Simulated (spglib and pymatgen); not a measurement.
Simulated powder pattern, Cu Kα1, λ = 1.54056 Å (kinematic, ideal powder, no thermal factors, no anomalous dispersion; the 14 strongest lines at most, above 1 %, up to 2θ = 90°):

```
2θ (°)  I/Imax (%)
------  ----------
28.90           35
29.02          100
29.35           46
29.61           29
30.68           24
31.51           25
31.53           32
31.77           44
33.57           30
34.09           23
35.13           25
35.56           27
36.39           34
36.54           33
```

Pick the candidate that matches the pattern.
A. CaPSe3, P2₁/c (No. 14), a = 6.9092 Å, b = 7.5833 Å, c = 11.6967 Å, α = γ = 90.00°, β = 124.15°
B. SrSeO4, P2₁/c (No. 14), a = 6.8788 Å, b = 7.3607 Å, c = 8.6774 Å, α = γ = 90.00°, β = 127.12°
C. SnPSe3, Pc (No. 7), a = 6.9196 Å, b = 7.8790 Å, c = 12.2359 Å, α = γ = 90.00°, β = 124.39°
D. SrPSe3, P2₁/c (No. 14), a = 7.0690 Å, b = 7.8616 Å, c = 11.9791 Å, α = γ = 90.00°, β = 124.55°

D, SrPSe3, P2₁/c (No. 14), a = 7.0690 Å, b = 7.8616 Å, c = 11.9791 Å, α = γ = 90.00°, β = 124.55°

Other candidates: SnPSe3, DFT-relaxed, Materials Project mp-570370; CaPSe3, DFT-relaxed, Materials Project mp-11007; SrSeO4, DFT-relaxed, Materials Project mp-4092.

Structure: Materials Project mp-7198, relaxed with DFT. By spglib and pymatgen, symprec 0.01 Å.
